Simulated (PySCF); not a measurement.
Gas-phase reaction: 4 H3SiSiCl3 + C4H8 (isobutene) = 4 H2CSiH2 + 2 SiCl4 + 2 SiH2Cl2

Computed with PySCF and rigid-rotor harmonic-oscillator thermochemistry at 1 bar. † marks an energy on the PBE0/def2-TZVP geometry and frequencies; other levels use their own. CCSD(T) freezes the core. All species are closed-shell singlets. B3LYP is the form with VWN-RPA correlation. H3SiSiCl3, H2CSiH2: computed as isolated molecules; such fragments, hydroxides, amides, oligomers or adducts are transient or little studied in the gas. CCSD(T) isn't extrapolated to the basis-set limit.

```csv
level,"ΔH°(298 K), kJ"
B3LYP/def2-TZVP†,594
CCSD(T)/def2-SVP†,633
HF/def2-TZVP†,648
PBE/def2-SVP,___
PBE0/def2-QZVP†,___
```

Problem. What belongs in the gaps?

Solution. 
- PBE/def2-SVP, ΔH°(298 K), kJ: 685
- PBE0/def2-QZVP†, ΔH°(298 K), kJ: 677
